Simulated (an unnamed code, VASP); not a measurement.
# Cross-check of Zn2Ga between VASP and the unnamed code

One calculation is typed for both programs; each brings its own data sets and cutoff. How far apart do they land? The cell is invented: other elements were put on sites of a known structure type. It may not be a known or stable phase. The cell is taken from a series of VASP runs on this material, whose earlier steps may have relaxed, scaled or displaced it; both programs get it as it stands.

Calculated with the unnamed code; plane waves, with VASP 6.6.1 beside it; single point at PBE.

**1. Set-up**

Symmetry: Cm, No. 8, monoclinic system. Conventional cell: a = 7.249 Å, b = 4.185 Å, c = 4.319 Å, α = 90.00°, β = 124.02°, γ = 90.00°. Nearest to Zn lie 4 Ga at 2.56 to 2.64 Å. Zn has 4 Ga at 2.58 to 2.66 Å nearest. Nearest to Ga lie 8 Zn at 2.56 to 2.66 Å. Farther neighbours are not listed.

**2. VASP: single point, PBE**

With cell and atoms fixed, the geometry can't cause a difference; cores, projectors, grids and the points listed under the comparison can.

Lines of VASP's logs that name or quote its potential files are left out.

Input file run.py:

```python
import numpy as np
from ase.calculators.vasp import Vasp
from ase.io import read
from ase.dft.bandgap import bandgap

atoms = read('Zn2Ga.cif')

calc = Vasp(
    xc='pbe',
    pp='PBE',
    prec='Accurate',
    encut=400,
    ediff=1e-06,
    nelm=100,
    ismear=-5,
    sigma=0.05,
    lreal=False,
    algo='Normal',
    nbands=24,
    lorbit=11,
    lwave=False,
    lcharg=False,
    isif=2,
    pp_version='64',
    setups={'Zn': '', 'Ga': '_d'},
    kpts=(6, 6, 6),
    gamma=True,
    txt='vasp.out',
)
atoms.calc = calc

print("energy (eV):", round(atoms.get_potential_energy(), 6))
print("Fermi level (eV):", round(calc.get_fermi_level(), 4))
print("forces (eV/A):")
print(np.round(atoms.get_forces(), 4))
print("stress (GPa, Voigt, tension positive):", np.round(atoms.get_stress() * 160.21766, 3))
gap, p1, p2 = bandgap(calc, direct=False)
print("gap on the mesh (eV):", round(gap, 4))
```

Input file Zn2Ga.cif:

```cif
data_Zn2Ga
_cell_length_a 4.31883860
_cell_length_b 4.31883860
_cell_length_c 4.31883860
_cell_angle_alpha 57.96475250
_cell_angle_beta 57.96475250
_cell_angle_gamma 57.96475270
_space_group_name_H-M_alt 'P1'
_space_group_name_Hall 'P 1'
_space_group_IT_number 1
loop_
_space_group_symop_operation_xyz
'x,y,z'
loop_
_atom_site_label
_atom_site_type_symbol
_atom_site_symmetry_multiplicity
_atom_site_Wyckoff_symbol
_atom_site_fract_x
_atom_site_fract_y
_atom_site_fract_z
_atom_site_occupancy
Zn1 Zn 1 a 0.2424930000 0.2346180000 0.2532450000 1
Zn2 Zn 1 a 0.7595280000 0.7515830000 0.7539430000 1
Ga1 Ga 1 a 0.0088680000 0.0011180000 -0.0024200000 1
```

The projector-augmented-wave data sets are Zn and Ga_d (PBE family, release 64).

Command:

```bash
$ export ASE_VASP_COMMAND="mpirun -np 1 vasp_std"
$ python run.py
```

Numbers of over 12 decimals in the logs are rounded to 6 here.

The program printed:

```text
energy (eV): -4.955146
Fermi level (eV): 2.9658
forces (eV/A):
[[ 0.044   0.0251 -0.1118]
 [ 0.1449  0.0816  0.0212]
 [-0.1888 -0.1067  0.0905]]
stress (GPa, Voigt, tension positive): [ 0.707  0.34  -0.484  0.138  0.237  0.283]
gap on the mesh (eV): 0.0
```

ASE turned this into the INCAR:

```
ENCUT = 400.000000
SIGMA = 0.050000
EDIFF = 1.00e-06
ALGO = Normal
GGA = PE
PREC = Accurate
ISIF = 2
ISMEAR = -5
LORBIT = 11
NBANDS = 24
NELM = 100
LCHARG = .FALSE.
LWAVE = .FALSE.
LREAL = .FALSE.
```

ASE turned this into the KPOINTS:

```
KPOINTS created by Atomic Simulation Environment
0
Gamma
6 6 6
0 0 0
```

OUTCAR, selected parts (step 2):

```text
ion  position               nearest neighbor table
   1  0.242  0.235  0.253-   3 2.56   3 2.59   3 2.64   3 2.64   2 2.90   2 2.95   2 2.95
   2  0.760  0.752  0.754-   3 2.58   3 2.58   3 2.60   3 2.66   1 2.90   1 2.95   1 2.95
   3  0.009  0.001  0.998-   1 2.56   2 2.58   2 2.58   1 2.59   2 2.60   1 2.64   1 2.64   2 2.66

  LATTYP: Found a trigonal (rhomboedric) cell.
 ALAT       =     4.3188386000
 COS(alpha) =     0.5304408674

 Subroutine GETGRP returns: Found  1 space group operations
 (whereof  1 operations were pure point group operations)

The static configuration has the point symmetry C_1 .

 Found    112 irreducible k-points:

   k-points           NKPTS =    112   k-points in BZ     NKDIM =    112   number of bands    NBANDS=     24

   dimension x,y,z NGX =    28 NGY =   28 NGZ =   28
   dimension x,y,z NGXF=    56 NGYF=   56 NGZF=   56

   ENCUT  =  400.0 eV  29.40 Ry    5.42 a.u.   7.04  7.04  7.04*2*pi/ulx,y,z

   NELECT =      37.0000    total number of electrons

 k-points in reciprocal lattice and weights: KPOINTS created by Atomic Simulation Env
   0.00000000  0.00000000  0.00000000       0.005
   0.16666667  0.00000000  0.00000000       0.009
   0.00000000  0.16666667  0.00000000       0.009
   0.00000000  0.00000000  0.16666667       0.009
   0.33333333  0.00000000  0.00000000       0.009
   0.00000000  0.33333333  0.00000000       0.009
   0.00000000  0.00000000  0.33333333       0.009
   0.50000000 -0.00000000  0.00000000       0.005
   0.00000000  0.50000000  0.00000000       0.005
[...]
0.50000000  0.33333333 -0.33333333       0.009
   0.50000000  0.50000000  0.50000000       0.005

 average (electrostatic) potential at core
       1 -36.7251       2 -36.7259       3 -67.2706

 E-fermi :   2.9658

 k-point     1 :       0.0000    0.0000    0.0000
  band No.  band energies     occupation
    ...
     12      -4.0251      2.00000
     13      -4.0244      2.00000
     14      -4.0137      2.00000
     15      -3.8476      2.00000
     16      -3.8464      2.00000
     17       5.1712     -1.04862
     18       5.3973      0.00000
     19       5.9002      0.00000
     20       5.9856      0.00000
     21       6.0400      0.00000
    ...

 k-point     2 :       0.1667    0.0000    0.0000
  band No.  band energies     occupation
    ...
     13      -4.0473      2.00000
     14      -4.0366      2.00000
     15      -3.9020      2.00000
     16      -3.8986      2.00000
     17       2.4976      1.85647
     18       4.2819     -0.14742
     19       4.9100     -0.00356
     20       5.3211      0.00000
     21       6.5933      0.00000
     22       7.0502      0.00000
    ...

 k-point     3 :       0.0000    0.1667    0.0000
  band No.  band energies     occupation
    ...
     13      -4.0473      2.00000
     14      -4.0366      2.00000
     15      -3.9020      2.00000
     16      -3.8986      2.00000
     17       2.4974      1.85653
     18       4.2818     -0.14736
     19       4.9101     -0.00355
     20       5.3212      0.00000
     21       6.5935      0.00000
     22       7.0504      0.00000
    ...

  Total       -0.2394923     -0.1152434      0.1639337     -0.0960322     -0.0466549     -0.0804834
  in kB       -7.0661747     -3.4002350      4.8368338     -2.8334116     -1.3765445     -2.3746470
  external PRESSURE =      -1.8765253 kB  Pullay stress =       0.0000000 kB

  energy-cutoff  :      400.00
  volume of cell :       54.30
      direct lattice vectors                 reciprocal lattice vectors
     4.318838600  0.000000000  0.000000000     0.231543730 -0.144882716 -0.100922976
     2.290888493  3.661174233  0.000000000     0.000000000  0.273136414 -0.100922976
     2.290888506  1.268939224  3.434237900     0.000000000  0.000000000  0.291185418

 POSITION                                       TOTAL-FORCE (eV/Angst)
 -----------------------------------------------------------------------------------
      2.16493      1.18033      0.86970         0.043955      0.025114     -0.111770
      6.72927      3.70838      2.58922         0.144874      0.081593      0.021239
      2.32621      1.26996      3.42593        -0.188829     -0.106707      0.090531
 -----------------------------------------------------------------------------------
    total drift:                               -0.003054      0.001219     -0.000533

  FREE ENERGIE OF THE ION-ELECTRON SYSTEM (eV)
  ---------------------------------------------------
  free  energy   TOTEN  =        -4.9551463350 eV

  energy  without entropy=       -4.9551463350  energy(sigma->0) =       -4.95514634

 total charge
# of ion       s       p       d       tot
------------------------------------------
    1        0.603   0.396   9.725  10.724
    2        0.603   0.397   9.725  10.725
    3        0.935   0.820   9.947  11.703
--------------------------------------------------
tot          2.141   1.614  29.397  33.151

[... 3 further parts left out ...]
```

**3. The unnamed code: single point, PBE**

The unnamed code runs on its default PAW (the set named soft_2) files.

The same cell, functional, mesh and smearing now go to the unnamed code, which takes its cutoff from its data sets.

Input file input.yaml:

```yaml
crystal:
  lattice:
    - [4.3188386, 0.0, 0.0]
    - [2.290888493, 3.6611742331, 0.0]
    - [2.2908885058, 1.268939224, 3.4342378998]
  atoms:
    - { symbol: Zn, position: [0.242493, 0.234618, 0.253245] }
    - { symbol: Zn, position: [0.759528, 0.751583, 0.753943] }
    - { symbol: Ga, position: [0.008868, 0.001118, 0.99758] }
hamiltonian:
  xc: pbe
  pseudopotentials: { kind: paw }
kpoints:
  mp_grid: { grid: [6, 6, 6] }
scf:
  occupations: { method: tetrahedron }
output:
  forces: true
  stress: true
```

Command:

```bash
$ dft run input.yaml --threads 2 --pin off --max-ram 4608MiB --backend cpu --events-out ev --progress --plain --runs-dir out
```

The program printed:

```text
Warning: output.forces, output.stress, relax.cell or npt_langevin: where a Kohn–Sham band that disperses or a degenerate level is filled in part under the method tetrahedron, the forces or the stress that this run publishes need not agree with its energy (scf.occupations.method in the input reference, under Limitations); prefer a smearing scheme for the forces or the stress
Engine: dft, aarch64-unknown-linux-gnu
Pseudopotentials: kind: paw
Pseudopotential: Zn, paw, valence charge 12, recommended cutoff 420 eV (normal), Zn.paw
Pseudopotential: Ga, paw, valence charge 13, recommended cutoff 420 eV (normal), Ga.paw
Functional definition: PBE
  parameter kappa = 0.804
  parameter beta = 0.066725
  exchange = pbe_x(kappa = kappa, mu = beta*pi^2/3)
  correlation = pbe_c(beta = beta)
Crystal: 3 atoms, lattice volume = 54.302 Å³
Basis set: ecut = 420 eV, 1043 PW (Γ), exchange–correlation on 60×60×60 points (8 copies of the dense FFT grid, shifted against one another)
Bands: 23, of which v1, the nominal top of the filled ones, is band 19 counted from 1 (18 counted from 0)
Symmetry: 1 space group operations
Space group: P1 (ITA 1), of the structure as read, at distance tolerance 3.8e-5 Å
k-points: 112 of 216 (time reversal used)
Non-local potential: Zn, projectors of the file, l = 0: 2, l = 1: 2, l = 2: 3, l = 3: 1
Non-local potential: Ga, projectors of the file, l = 0: 2, l = 1: 2, l = 2: 3, l = 3: 1
PAW form: soft (Blöchl's): semilocal exchange-correlation on the pseudo side does not see the compensation charge
PAW one-centre angular grid: Zn, 590 points (default); XC on 64 Gauss nodes
PAW one-centre angular grid: Ga, 590 points (default); XC on 64 Gauss nodes
Initial density: superposition of atomic densities (neutral atoms: chi_scale 0, normalization atom), corrected by the library's trained network
Initial wavefunctions: pseudopotential atomic-orbital guess
Functional: x = pbe(κ = 0.804, μ = 0.219515), c = pbe(β = 0.066725)
SCF iter   1: F=—  HF=-10420.914883 eV  |F-HF|=—  |Δ(HF+E_count)|=         —  Δρ=1.50e-3  dr2=1.29e-3  ethr=1.77e-3  ⟨swp⟩=5.8  Hψ=12493  notcnv=0
preconditioner: auto → Kerker (q_TF=auto, 2.559 Å⁻¹)  [metal: no gap  n_scr=14 (ndim 8)  ℏωp=30.7 eV  f_vac=0.035]
SCF iter   2: F=—  HF=-10420.915064 eV  |F-HF|=—  |Δ(HF+E_count)|=   1.81e-4  Δρ=1.42e-3  dr2=7.14e-4  ethr=3.48e-6  ⟨swp⟩=2.1  Hψ=6056  notcnv=0  defer=2
SCF iter   3: F=—  HF=-10420.915312 eV  |F-HF|=—  |Δ(HF+E_count)|=   2.48e-4  Δρ=6.15e-4  dr2=2.78e-4  ethr=1.93e-6  ⟨swp⟩=2.1  Hψ=5155  notcnv=0  defer=2
SCF iter   4: F=—  HF=-10420.915739 eV  |F-HF|=—  |Δ(HF+E_count)|=   4.27e-4  Δρ=4.00e-4  dr2=6.06e-5  ethr=7.51e-7  ⟨swp⟩=3.0  Hψ=4403  notcnv=0  defer=2
SCF iter   5: F=—  HF=-10420.915765 eV  |F-HF|=—  |Δ(HF+E_count)|=   2.62e-5  Δρ=1.11e-4  dr2=1.42e-5  ethr=1.64e-7  ⟨swp⟩=2.5  Hψ=5229  notcnv=0  defer=2
SCF iter   6: F=—  HF=-10420.915794 eV  |F-HF|=—  |Δ(HF+E_count)|=   2.81e-5  Δρ=1.39e-4  dr2=5.94e-6  ethr=3.83e-8  ⟨swp⟩=2.9  Hψ=4822  notcnv=0  defer=2
SCF iter   7: F=—  HF=-10420.915784 eV  |F-HF|=—  |Δ(HF+E_count)|=   9.98e-6  Δρ=5.12e-5  dr2=1.02e-6  ethr=1.61e-8  ⟨swp⟩=2.1  Hψ=4568  notcnv=0  defer=2
SCF iter   8: F=—  HF=-10420.915775 eV  |F-HF|=—  |Δ(HF+E_count)|=   8.28e-6  Δρ=1.92e-5  dr2=1.50e-7  ethr=2.77e-9  ⟨swp⟩=2.0  Hψ=5150  notcnv=0  defer=2
SCF iter   9: F=-10420.915773 eV  HF=-10420.915773 eV  |F-HF|=3.29e-8  |Δ(HF+E_count)|=   2.45e-6  Δρ=6.81e-6  dr2=1.76e-8  ethr=2.70e-10  ⟨swp⟩=4.5  Hψ=9540  notcnv=0
SCF 1 converged in 9 iterations: F = -10420.915773 eV  dr2 = 1.76e-8
  greatest PAW one-centre occupation: 0.994 electrons in one spin orbital (limit 2), on the Ga atom at site 2 (counted from 0), in its partial waves of l = 2
SCF converged after 9 iterations
Stability not checked: this state was not tested for a lower state beside it, because cold or Methfessel-Paxton smearing, or corrected tetrahedra, fill the levels in a way that the test cannot read (fill_not_monotonic; see scf.lower_state_search)
Free energy (F): -10420.915773 eV
Harris-Foulkes:  -10420.915773 eV  (|F-HF|=3.29e-8)
Internal energy: -10420.915835 eV  (E = F + TS)
E sigma→0 (E₀):  -10420.915773 eV
Entropy (-TS):   0.000062 eV (0.021 meV/atom)
Fermi energy:    8.859004 eV
--- Per-component energies (eV) ---
  E_band       = 9.017312
  E_kinetic    = 376.878163
  E_local      = -5294.290681  (includes V_loc(G=0)·N_el)
  E_nonlocal   = 1644.515121
  E_hartree    = 2318.160313
  E_xc         = -344.119775
  E_vxc        = -162.565552  (∫ρ·V_xc dr)
  E_paw        = -5636.729078  (= ΣΔE_a)
  E_vpaw       = -1191.848224  (= ΣTr[D̂ρ^β])
  E_aug_tail   = -0.000861  (compensation charges beyond the density's cutoff)
  E_ewald      = -3485.329038
  E_smearing   = 0.000062  (= −TS)
  E_closure    = -0.000000  (closes the sum)
  Σ components = -10420.915773   (vs F -10420.915773, Δ=0.00e0)
--- Forces (eV/Å), atoms counted from 1 ---
  atom   1  Zn     0.04086937     0.02313567    -0.10870133
  atom   2  Zn     0.14490408     0.08144529     0.01941958
  atom   3  Ga    -0.18577169    -0.10457997     0.08928027
  max |Σ_I F_I| component: 1.76e-6 eV/Å
--- Stress (GPa, compression-positive) ---
       -0.434234      -0.289916      -0.245499
       -0.289916      -0.067224      -0.137954
       -0.245499      -0.137954       0.754720
  P = ⅓ Tr σ = 0.0844 GPa (0.844 kbar)
--- Band table (eV; the first three rows and the last of 112) ---
  k-point 0: bands = [... 15 lower, 2.0690, 11.0612, 11.2879, 11.7896, 11.8750, 11.9296, 12.0988, 12.7026]
  k-point 1: bands = [... 15 lower, 2.0157, 8.3549, 10.1613, 10.8125, 11.1995, 12.5234, 13.0057, 14.0765]
  k-point 2: bands = [... 15 lower, 1.8852, 5.2103, 9.6315, 10.1806, 10.4792, 12.6923, 12.8347, 14.3508]
  k-point 111: bands = [... 15 lower, 2.3015, 2.8806, 9.9633, 10.0949, 10.8850, 12.8122, 12.9574, 14.5645]
```

Elapsed: 13 s, on 2 threads of Arm Neoverse N1, shared host; peak memory 0.43 GiB; 26 s of CPU time.

The run ends at a pressure of 0.08 GPa, with forces up to 0.23 eV/Å.

**4. Differences**

Known differences besides the potentials themselves: the cutoff is 420 eV in the unnamed code and 400 eV in VASP; VASP leaves aspherical gradient terms in its spheres out (LASPH is not set), the unnamed code keeps them. Total energies have different zeros and are not compared.

Compared:

| quantity | unnamed code | VASP | difference |
| --- | --- | --- | --- |
| pressure (GPa) | 0.08 | -0.19 | +0.27 |
| pressure without the unnamed code's Pulay correction (GPa) | 0.01 | -0.19 | +0.20 |

Forces (eV/Å; atoms numbered as in POSCAR):

| atom | unnamed code x, y, z | VASP x, y, z |
| --- | --- | --- |
| Zn1 | 0.041, 0.023, -0.109 | 0.044, 0.025, -0.112 |
| Zn2 | 0.145, 0.081, 0.019 | 0.145, 0.082, 0.021 |
| Ga3 | -0.186, -0.105, 0.089 | -0.189, -0.107, 0.091 |

The forces differ by 2.1 meV/Å r.m.s., which is 2.1 % of the r.m.s. force of 0.10 eV/Å (both taken over all components). The unnamed code's pressure holds a Pulay correction of 0.08 GPa; VASP's holds none.

**5. Summary of results**

| Quantity | Value |
| --- | --- |
| r.m.s. force difference (single point, PBE) | 2.1 meV/Å |

In words: The r.m.s. force difference is 2.1 meV/Å (single point, PBE), within the 12 meV/Å picked in this series as the mark of a large difference. Such differences can come from data sets, numerical settings and the points named under the comparisons, not from the functional's error against experiment.

[Lines on the potential files, build, host, timing and source positions are cut from VASP's logs without a mark.]

[Logs are printed without paths, hosts, clocks, repeated set-up lines and the standing remarks that a program may print on its own settings, such as how far it seeks lower states.]

[Hosts, paths, dates, database ids (printed as entryN), source tags and the programs' standing remarks are cut or masked in the printed files.]
